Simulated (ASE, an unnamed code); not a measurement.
A thermal frame of MgSe (rock salt), cell Mg32Se32, with the crystal as the starting point [in the CHGNet run: it stayed crystalline; mean temperature 766 K (target 780 K); density 3.90 g/cm³, volume +8 % from the start crystal's], from MD with the machine-learned potential CHGNet 0.3.0 in ASE at 780 K. The numbers are results of PBE, large-core Se (plane waves, PAW; the unnamed code), not measurements.

- plane-wave cutoff = 420 eV
- k-points = Γ only
- Fermi-Dirac width = 0.067 eV
- spin = not polarised; no spin-orbit coupling

A check of the k-sampling: on the last frame of the same run a denser mesh moved the PBE, large-core Se forces by 0.035 eV/Å rms, the static pressure by -0.27 GPa and the free energy by -24 meV/atom. Warnings of the run: datasets by core. CHGNet's forces on these frames are only 0.84 times the DFT ones, so the atoms are displaced more than DFT's own dynamics would at this temperature.

```xyz
64
Lattice="11.2012 0.0000 0.0000 0.0000 11.2012 0.0000 0.0000 0.0000 11.2012" Properties=species:S:1:pos:R:3 pbc="T T T"
Mg    -0.3909     0.0321     0.2030
Se     2.5575    -0.2110     0.2758
Mg    -0.0325     2.9860     3.2406
Se     3.1161     2.8534     3.2423
Mg     2.6128     0.5592     2.9141
Se    -0.2802    -0.2647     3.2994
Mg     2.9380     2.8963     0.3174
Se     0.1435     2.8884     0.6857
Mg    -0.0101     0.2768     5.9299
Se     2.9914    -0.1020     5.7450
Mg    -0.2361     2.8589     8.9345
Se     2.6039     2.9830     8.7969
Mg     3.0452    -0.3193     8.7413
Se     0.1759    -0.0030     8.8027
Mg     3.0258     2.8253     5.6820
Se    -0.0123     2.8566     6.0808
Mg    -0.4050     6.0909     0.4020
Se     2.7333     5.8988     0.5163
Mg     0.0984     8.2707     3.1046
Se     2.7101     8.6032     3.0991
Mg     2.7473     6.1710     3.4062
Se     0.0946     5.6467     2.9388
Mg     2.6237     8.4201     0.3736
Se    -0.5059     8.5766     0.5218
Mg    -0.0805     5.5474     6.1053
Se     2.6168     5.6753     5.9991
Mg    -0.2850     8.6032     8.4288
Se     2.6769     8.2171     8.8136
Mg     2.8830     5.6141     9.1733
Se    -0.0650     5.6275     8.7210
Mg     2.7008     8.3516     6.0120
Se    -0.0770     8.3892     5.8962
Mg     5.5862    -0.0358     0.4801
Se     8.1716     0.2850     0.5624
Mg     5.7141     2.4945     3.3146
Se     8.2280     2.7974     3.2797
Mg     8.0003    -0.3031     3.0321
Se     5.2413    -0.2606     3.1473
Mg     8.5174     2.8297     0.4324
Se     5.3800     2.8958     0.2269
Mg     5.6667    -0.0461     6.1111
Se     8.5316     0.1939     5.8018
Mg     5.2669     2.8768     8.5305
Se     8.5736     2.6411     8.8742
Mg     8.5172    -0.3018     8.3206
Se     5.6128    -0.1630     8.7286
Mg     8.0403     2.6117     6.1110
Se     5.4513     2.8328     5.8990
Mg     5.1728     5.4219     0.2763
Se     8.2585     5.3836     0.2909
Mg     5.2500     8.3627     2.9845
Se     8.0754     8.4265     3.3055
Mg     8.4713     5.5237     3.3093
Se     5.1485     5.5382     3.0882
Mg     8.1255     8.6783     0.2527
Se     5.6183     8.5094     0.3323
Mg     5.5627     5.4852     5.7172
Se     8.3313     5.6083     5.8913
Mg     5.2494     8.4081     8.4733
Se     8.3470     8.3424     8.6526
Mg     8.2254     5.3658     8.7315
Se     5.4816     5.6386     8.4481
Mg     8.4529     8.0214     5.8833
Se     5.5922     8.4887     5.9675
```

Q: Give the forces on atoms 4, 5, 7, 9, 12, 14, 18, 22, 24, 29, 37, 47, 50, 59, 60, 62 (eV/Å), the static pressure (no kinetic part), the Kohn-Sham gap at the supercell's Γ point.

A: 
```csv
atom,Fx Fy Fz
Se4,-0.713 0.990 -1.102
Mg5,-0.576 -2.089 0.081
Mg7,-1.299 -0.168 -0.121
Mg9,0.417 -0.393 -0.295
Se12,0.276 -0.236 0.083
Se14,-0.633 -0.032 -0.480
Se18,-0.619 -0.637 -0.199
Se22,-0.562 -0.063 0.578
Se24,0.483 0.200 -0.394
Mg29,-0.665 -0.287 -0.883
Mg37,0.552 0.567 0.664
Mg47,0.987 0.668 -0.127
Se50,-0.322 0.474 0.214
Mg59,0.524 -0.250 0.483
Se60,-0.125 0.121 0.190
Se62,0.514 -0.382 0.477
```
* **static pressure (no kinetic part)**: 0.56 GPa
* **Kohn-Sham gap at the supercell's Γ point**: 1.61 eV
